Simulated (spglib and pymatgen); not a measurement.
Space group P4/nmm, origin choice 1 (No. 129); a = 4.0741 Å, b = 4.0741 Å, c = 7.2173 Å, α = 90.00°, β = 90.00°, γ = 90.00°

| atom | site | symmetry | x | y | z |
|---|---|---|---|---|---|
| Ce | 2c | 4mm | 0.5000 | 0.0000 | 0.3224 |
| Co | 2a | -4m2 | 0.0000 | 0.0000 | 0.0000 |
| Ge | 2c | 4mm | 0.0000 | 0.5000 | 0.1644 |
| H | 2b | -4m2 | 0.5000 | 0.5000 | 0.5000 |

Problem. List the strongest reflections for neutron radiation (λ = 1.5401 Å).

Solution. Simulated powder pattern, neutron, λ = 1.5401 Å (kinematic, ideal powder, no thermal factors, coherent scattering alone; the 30 strongest lines at most, above 1 %, up to 2θ = 90°):

```
2θ (°)  I/Imax (%)    hkl
------  ----------  -----
12.25           97  (001)
24.64           24  (002)
25.07           10  (101)
31.01           95  (110)
33.13          100  (102)
33.45           14  (111)
40.00           18  (112)
44.42           34  (200)
46.26           31  (201)
49.29           38  (113)
51.46           25  (202)
55.65           44  (104)
56.52           79  (212)
60.47          5.8  (114)
64.63           18  (220)
66.07           18  (221)
69.52           12  (204)
70.29           16  (222)
73.27          9.0  (115)
73.41           46  (310)
73.83           59  (214)
74.58           27  (302)
74.77          7.6  (311)
78.79           13  (312)
79.61          6.5  (006)
81.66          7.4  (205)
85.38           35  (313)
85.78          6.7  (215)
86.32          9.0  (224)
87.85           35  (116)
```

Structure: Materials Project mp-644499, relaxed with DFT. Analysis: spglib and pymatgen, 0.01 Å.
